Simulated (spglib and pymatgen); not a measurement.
Total pair distribution g(r) of the ideal crystal, all pairs weighted alike, broadened by a Gaussian of σ = 0.08 Å:

```csv
r (Å),g(r)
1.9,0.00
2.0,0.01
2.1,0.54
2.2,4.42
2.3,7.59
2.4,2.74
2.5,0.21
2.6,0.00
2.7,0.00
2.8,0.00
2.9,0.00
3.0,0.03
3.1,0.47
3.2,1.75
3.3,1.39
3.4,0.23
3.5,0.01
3.6,0.00
3.7,0.02
3.8,0.64
3.9,3.75
4.0,4.64
4.1,1.21
4.2,0.07
4.3,0.01
4.4,0.16
4.5,1.20
4.6,1.86
4.7,0.60
4.8,0.04
4.9,0.07
5.0,1.03
5.1,3.00
5.2,1.84
5.3,0.24
5.4,0.04
5.5,0.35
5.6,0.85
5.7,0.44
5.8,0.07
5.9,0.64
6.0,3.41
```

Question: Pick the candidate that matches the pair distribution.
(A) Be2Fe, P6₃/mmc (No. 194), a = b = 4.1883 Å, c = 6.7993 Å, α = β = 90.00°, γ = 120.00°
(B) Be5Fe, F-43m (No. 216), a = b = c = 5.8386 Å, α = β = γ = 90.00°
(C) Be3Fe, Pm-3m (No. 221), a = b = c = 3.2390 Å, α = β = γ = 90.00°
(D) Fe2Si, P-3m1 (No. 164), a = b = 3.8999 Å, c = 4.8174 Å, α = β = 90.00°, γ = 120.00°

Answer: C, Be3Fe, Pm-3m (No. 221), a = b = c = 3.2390 Å, α = β = γ = 90.00°

Other candidates: Be5Fe, DFT-relaxed, Materials Project mp-1025010; Be2Fe, DFT-relaxed, Materials Project mp-2225; Fe2Si, DFT-relaxed, Materials Project mp-22787.

The structure is the DFT-relaxed one (GGA, GGA+U or r2SCAN) of Materials Project entry mp-983590. Worked out with spglib and pymatgen to 0.01 Å.
